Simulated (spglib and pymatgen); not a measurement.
LuNiGe in Cmcm

Space group Cmcm (No. 63); a = 4.1240 Å, b = 21.9873 Å, c = 9.1614 Å, α = 90.00°, β = 90.00°, γ = 90.00°

```json
[
 {"atom": "Lu", "site": "4c", "symmetry": "m2m", "x": "0.0000", "y": "0.1150", "z": "0.7500"},
 {"atom": "Lu", "site": "8f", "symmetry": "m..", "x": "0.0000", "y": "0.5833", "z": "0.0596"},
 {"atom": "Lu", "site": "4c", "symmetry": "m2m", "x": "0.0000", "y": "0.7258", "z": "0.2500"},
 {"atom": "Ni", "site": "4c", "symmetry": "m2m", "x": "0.0000", "y": "0.0281", "z": "0.2500"},
 {"atom": "Ni", "site": "8f", "symmetry": "m..", "x": "0.0000", "y": "0.1907", "z": "0.0173"},
 {"atom": "Ni", "site": "4a", "symmetry": "2/m..", "x": "0.0000", "y": "0.0000", "z": "0.0000"},
 {"atom": "Ge", "site": "4c", "symmetry": "m2m", "x": "0.0000", "y": "0.4746", "z": "0.2500"},
 {"atom": "Ge", "site": "4c", "symmetry": "m2m", "x": "0.0000", "y": "0.1364", "z": "0.2500"},
 {"atom": "Ge", "site": "8f", "symmetry": "m..", "x": "0.0000", "y": "0.3004", "z": "0.1028"}
]
```

Do the factor-group analysis of the Γ-point phonons.

Point group mmm, 24 atoms in the primitive cell, 72 modes. Γ = 11Ag + 8B1g + 3B2g + 11B3g + 4Au + 13B1u + 13B2u + 9B3u. Acoustic: B1u + B2u + B3u. IR active: 12B1u + 12B2u + 8B3u. Raman active: 11Ag + 8B1g + 3B2g + 11B3g. Silent: 4Au. (Labels as in phonopy's character tables, standard setting.)

Structure: Materials Project mp-568851, relaxed with DFT. By spglib and pymatgen, symprec 0.01 Å.
